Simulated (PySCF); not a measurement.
Gas-phase reaction: 2 Sr + Br₂ → 2 SrBr

Method: PySCF energies plus ideal-gas RRHO corrections (1 bar). 'Table' is the NASA 1993 thermochemical table (part measured, part estimated). † marks an energy on the PBE0/def2-TZVP geometry and frequencies. CCSD(T) freezes the core. Open shells (unrestricted): SrBr (multiplicity 2); the rest are closed-shell singlets. B3LYP is the form with VWN-RPA correlation. Sr: scalar-relativistic def2 core potential, no spin-orbit coupling. Br: all electrons, no relativistic terms. CCSD(T) isn't extrapolated to the basis-set limit; its ΔH°(298 K) is -492.5 kJ in def2-SVP and -483.1 kJ in def2-TZVPP. The harmonic model lacks anharmonicity and excited electronic states, which grow with temperature; levels with a mode under 35 cm⁻¹ are left out. The table's entry may be an old estimate for SrBr (not checked at source).

ΔH° and ΔS° at 298 K: table -537 kJ, -47 J/K; B3LYP/def2-TZVP† -501 kJ, -47 J/K; BLYP/def2-TZVP† -478 kJ, -47 J/K; CCSD(T)/def2-SVP† -493 kJ, -47 J/K.

Q: With the heat capacities included, give log10 K at 1200, 1400, 1600, 1800, 2000 K for each.

A: 
```json
[
 {"T (K)": "1200", "table": "20.8", "B3LYP/def2-TZVP†": "19.3", "BLYP/def2-TZVP†": "18.3", "CCSD(T)/def2-SVP†": "18.9"},
 {"T (K)": "1400", "table": "17.4", "B3LYP/def2-TZVP†": "16.1", "BLYP/def2-TZVP†": "15.3", "CCSD(T)/def2-SVP†": "15.8"},
 {"T (K)": "1600", "table": "14.9", "B3LYP/def2-TZVP†": "13.8", "BLYP/def2-TZVP†": "13.0", "CCSD(T)/def2-SVP†": "13.5"},
 {"T (K)": "1800", "table": "12.9", "B3LYP/def2-TZVP†": "11.9", "BLYP/def2-TZVP†": "11.3", "CCSD(T)/def2-SVP†": "11.7"},
 {"T (K)": "2000", "table": "11.4", "B3LYP/def2-TZVP†": "10.4", "BLYP/def2-TZVP†": "9.8", "CCSD(T)/def2-SVP†": "10.2"}
]
```
Ten kJ in ΔG° is worth 0.44 decades in K at 1200 K and 0.26 at 2000 K. Holding ΔH° and ΔS° at their 298 K values would give 11.6 (table), 10.7 (B3LYP/def2-TZVP†), 10.1 (BLYP/def2-TZVP†) at 2000 K.
